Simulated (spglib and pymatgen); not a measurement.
## Cs₂NaTbCl₆ structure problem

A powder of Cs₂NaTbCl₆ is cubic.

Simulated powder pattern, Cu Kα1, λ = 1.54056 Å (kinematic, ideal powder, no thermal factors, no anomalous dispersion; the 18 strongest lines at most, above 1 %, up to 2θ = 90°):

```tsv
2θ (°)	I/Imax (%)
14.02	31
22.98	100
27.02	17
28.25	26
32.73	66
35.76	6.7
40.37	47
42.94	8.1
46.96	45
49.25	8.0
52.91	22
55.71	9.3
58.42	15
63.62	25
68.60	6.9
73.41	12
78.10	19
87.28	15
```

Question: What lattice and cell parameters give these lines?

Answer: With 1/d² = (h² + k² + l²)/a², the values of sin²θ stand in the ratios 3 : 8 : 11 : 12 : 16 : 19 : 24 : 27 : 32 : 35 : 40 : 44 : 48 : 56 : 64 : 72 : 80 : 96. Centring F, a = 10.936 Å, b = 10.936 Å, c = 10.936 Å, α = 90.00°, β = 90.00°, γ = 90.00°. Lines: 14.02° (111), 22.98° (220), 27.02° (311), 28.25° (222), 32.73° (400), 35.76° (331), 40.37° (422), 42.94° (511)+(333), 46.96° (440), 49.25° (531), 52.91° (620), 55.71° (622), 58.42° (444), 63.62° (642), 68.60° (800), 73.41° (822)+(660), 78.10° (840), 87.28° (844). The structure behind the pattern has space group Fm-3m (No. 225); the lines alone need not fix it.

The structure is the DFT-relaxed one (GGA, GGA+U or r2SCAN) of Materials Project entry mp-568670. (spglib and pymatgen; tolerance 0.01 Å.)
